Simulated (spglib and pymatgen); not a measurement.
A powder of Li2Mg is trigonal.

Simulated powder pattern, Co Kα, λ = 1.79026 Å (kinematic, ideal powder, no thermal factors, no anomalous dispersion; the 18 strongest lines at most, above 1 %, up to 2θ = 90°):

| 2θ (°) | I/Imax (%) |
|---|---|
| 6.77 | 100 |
| 13.57 | 6.5 |
| 27.34 | 2.2 |
| 34.36 | 3.0 |
| 38.80 | 5.5 |
| 39.43 | 5.4 |
| 41.29 | 8.0 |
| 41.52 | 6.0 |
| 44.23 | 23 |
| 48.11 | 4.5 |
| 52.78 | 1.9 |
| 58.13 | 3.5 |
| 70.24 | 3.9 |
| 70.58 | 1.8 |
| 70.67 | 1.8 |
| 77.65 | 4.2 |
| 85.02 | 4.5 |
| 86.87 | 3.3 |

Q: Index the lines and give the lattice centring and cell parameters.

A: Centring P, a = b = 3.112 Å, c = 15.151 Å, α = β = 90.00°, γ = 120.00°. Lines: 6.77° (0001), 13.57° (0002), 27.34° (0004), 34.36° (0005), 38.80° (1 0 -1 0), 39.43° (1 0 -1 1)+(0 1 -1 1), 41.29° (1 0 -1 2)+(0 1 -1 2), 41.52° (0006), 44.23° (0 1 -1 3)+(1 0 -1 3), 48.11° (0 1 -1 4)+(1 0 -1 4), 52.78° (0 1 -1 5)+(1 0 -1 5), 58.13° (1 0 -1 6)+(0 1 -1 6), 70.24° (1 1 -2 0), 70.58° (1 0 -1 8)+(0 1 -1 8), 70.67° (1 1 -2 1), 77.65° (0 1 -1 9)+(1 0 -1 9), 85.02° (1 1 -2 6), 86.87° (2 0 -2 3)+(0 2 -2 3). The structure behind the pattern has space group P-3m1 (No. 164); the lines alone need not fix it.

The structure is the DFT-relaxed one (GGA, GGA+U or r2SCAN) of Materials Project entry mp-1094569. By spglib and pymatgen, symprec 0.01 Å.
